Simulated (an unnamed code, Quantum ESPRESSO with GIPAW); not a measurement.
# Working through the 13C shielding tensor of C2H3

A GIPAW calculation (PBEsol, plane-wave PAW, Quantum ESPRESSO with GIPAW in a patched development version; no macroscopic shape term) gives this shielding tensor, in ppm and Cartesian axes, for one C site of C2H3 (atom 3; 2 C neighbours; site symmetry m):

```
    172.39        0.00      111.20
      0.00        1.95        0.00
    109.88        0.00       72.76
```

The cell is the C2/m form of a database entry, atoms relaxed, static and at 0 K.

Shifts follow from reference lines fitted to measured solids with this functional and these files. 13C: δ = (162.2 − σ), zero at TMS, fitted to 6 measured values, from C, KHCO3, Li2CO3, MgCO3, Na2CO3 and SiC, with a scatter of 0.77 ppm r.m.s., on σ without the shape term. Kinds of site that fitted badly were split off after the misses were seen, so the scatter is that of the points kept.

**Task.** Find the isotropic shielding, the principal values, span and skew, and the reduced anisotropy and asymmetry, and turn them into shifts.

1. The isotropic value is a third of the trace: (172.39 + 1.95 + 72.76) / 3 = 82.4 ppm.

2. Line positions depend to first order on the symmetric part alone, (σ + σᵀ)/2. The antisymmetric part, at most 0.7 ppm here, drops out. Less the isotropic value, the symmetric part is

```
     90.02        0.00      110.54
      0.00      -80.42        0.00
    110.54        0.00       -9.61
```

3. For this traceless matrix D, let p = tr(D²)/6 = 6517 and q = det(D)/2 = 526082. With φ = arccos(q / p^(3/2)) / 3 = 0.13°, the eigenvalues are 2√p cos(φ + 120°·m): 161.5, -80.4 and -81.0. So σ11 = 1.3, σ22 = 2.0 and σ33 = 243.8 ppm.

4. Span Ω = σ33 − σ11 = 242.5 ppm. Skew κ = 3(σ_iso − σ22)/Ω = 0.99.

5. In the Haeberlen order, zz is the value farthest from σ_iso (243.8), yy the nearest (2.0). The reduced anisotropy is σ_zz − σ_iso = 161.5 ppm and η = (σ_yy − σ_xx)/(σ_zz − σ_iso) = 0.00.

6. On the shift scale δ = (162.2 − σ): δ_iso = 79.9 ppm, δ11 = 160.9, δ22 = 160.3, δ33 = -81.6 ppm. From the shielding alone, a static powder pattern of a rigid site has its edges at δ11 and δ33 and its peak at δ22; dipolar coupling to nearby protons would widen it unless decoupled. The line's scatter, 0.77 ppm, is the least error to expect on δ_iso.

Measured cost of this study's runs, whether or not they are used above (H3C2, 10 atoms), on shared hosts:

| program | run | level | k-mesh | cutoff | hardware | runs | wall time |
| --- | --- | --- | --- | --- | --- | --- | --- |
| unnamed code | SCF and fields at the nuclei | PBEsol | 4×4×4 | 420 eV | 4 threads of Arm Neoverse N1 | 1 | 1.9 s |

Each time is that of one step. Some steps read the files of earlier runs, which need not all be listed here.

[Banner, clock, file and message-heading lines were taken out of the pw.x and gipaw.x logs.]

[Logs are printed without paths, hosts, clocks, repeated set-up lines and the standing remarks that a program may print on its own settings, such as how far it seeks lower states.]

[Hosts, paths, dates, database ids (printed as entryN), source tags and the programs' standing remarks are cut or masked in the printed files.]

[This study's Quantum ESPRESSO runs used a patched development version (8.0dev).]
